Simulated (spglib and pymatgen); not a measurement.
Simulated powder pattern, Cu Kα, λ = 1.54184 Å (kinematic, ideal powder, no thermal factors, no anomalous dispersion; the 14 strongest lines at most, above 1 %, up to 2θ = 90°):

| 2θ (°) | I/Imax (%) |
|---|---|
| 22.82 | 7.7 |
| 29.21 | 1.7 |
| 29.59 | 1.5 |
| 32.92 | 2.4 |
| 34.52 | 4.2 |
| 39.27 | 100 |
| 40.65 | 1.6 |
| 45.04 | 15 |
| 45.97 | 32 |
| 66.32 | 18 |
| 67.04 | 9.5 |
| 79.20 | 9.4 |
| 80.54 | 21 |
| 84.45 | 8.9 |

Question: Pick the candidate that matches the pattern.
A. TiAl, P4/mmm (No. 123), a = b = 2.8108 Å, c = 4.0664 Å, α = β = γ = 90.00°
B. TiAl2, Cmmm (No. 65), a = 3.9109 Å, b = 12.0755 Å, c = 3.9889 Å, α = β = γ = 90.00°
C. AlAs, F-43m (No. 216), a = b = c = 5.6758 Å, α = β = γ = 90.00°
D. TiAl2, I4₁/amd, origin choice 1 (No. 141), a = b = 3.9487 Å, c = 24.1530 Å, α = β = γ = 90.00°

Answer: D, TiAl2, I4₁/amd, origin choice 1 (No. 141), a = b = 3.9487 Å, c = 24.1530 Å, α = β = γ = 90.00°

Other candidates: TiAl2, DFT-relaxed, Materials Project mp-11809; TiAl, DFT-relaxed, Materials Project mp-1953; AlAs, DFT-relaxed, Materials Project mp-2172.

The structure is the DFT-relaxed one (GGA, GGA+U or r2SCAN) of Materials Project entry mp-567705. Worked out with spglib and pymatgen to 0.01 Å.
